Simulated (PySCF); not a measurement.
C3H8B3O3 (SMILES [CH2]B1OB(C)OB(C)O1), doublet, geometry from GFN2-xTB. Base run: B3LYP/STO-3G (PySCF).

PySCF was given this input:
```python
from pyscf import gto, scf, dft

mol = gto.M(
    atom='''
C    -0.261007    2.933946    0.245819
B    -0.126113    1.421067    0.118059
O    -1.236418    0.632790   -0.084690
B    -1.123696   -0.721225   -0.201646
C    -2.413224   -1.617526   -0.440657
O     0.116179   -1.293138   -0.113009
B     1.237657   -0.534909    0.090282
C     2.664624   -1.222527    0.208577
O     1.108716    0.817483    0.203301
H    -1.211081    3.434107    0.183200
H     0.587137    3.575838    0.405034
H    -2.880369   -1.370894   -1.390886
H    -2.175211   -2.676126   -0.446199
H    -3.159246   -1.437553    0.328858
H     3.445096   -0.599204   -0.217203
H     2.918142   -1.378994    1.254849
H     2.686115   -2.192274   -0.278377
''',
    basis='sto-3g',
    charge=0,
    spin=1,
    verbose=4,
)

mf = dft.UKS(mol)
mf.xc = 'b3lyp'
mf.kernel()
mf.analyze()
```

The base run was repeated with changes; each row names its change, and settings that it needs were set with it.

```json
[
 {"change": "base", "ΔE vs base (mEh)": "0.000", "fitting functions": "-", "dipole (D)": "0.58"},
 {"change": "auxbasis = def2-tzvp-ri", "ΔE vs base (mEh)": "-2.080", "fitting functions": "804", "dipole (D)": "0.58"},
 {"change": "auxbasis = even-tempered beta=1.6", "ΔE vs base (mEh)": "-6.334", "fitting functions": "686", "dipole (D)": "0.58"},
 {"change": "auxbasis = cc-pvtz-ri", "ΔE vs base (mEh)": "-2.177", "fitting functions": "969", "dipole (D)": "0.58"},
 {"change": "auxbasis = def2-svp-ri", "ΔE vs base (mEh)": "-28.558", "fitting functions": "544", "dipole (D)": "0.58"},
 {"change": "auxbasis = cc-pvtz-jkfit", "ΔE vs base (mEh)": "-0.332", "fitting functions": "951", "dipole (D)": "0.58"},
 {"change": "auxbasis = autoaux", "ΔE vs base (mEh)": "-6.839", "fitting functions": "650", "dipole (D)": "0.58"},
 {"change": "only_dfj = on; auxbasis = def2-universal-jfit", "ΔE vs base (mEh)": "-4.341", "fitting functions": "529", "dipole (D)": "0.58"},
 {"change": "auxbasis = cc-pvqz-jkfit", "ΔE vs base (mEh)": "-0.284", "fitting functions": "1362", "dipole (D)": "0.58"},
 {"change": "auxbasis = cc-pvdz-jkfit", "ΔE vs base (mEh)": "-0.293", "fitting functions": "814", "dipole (D)": "0.58"}
]
```

A fitting set is made for a task (jfit for Coulomb, jkfit for Coulomb and exchange, ri for correlation) and for a family of orbital bases.

Open shells are given as the SCF converged; they aren't shown to be the lowest states, and a large step between rows can be another state.
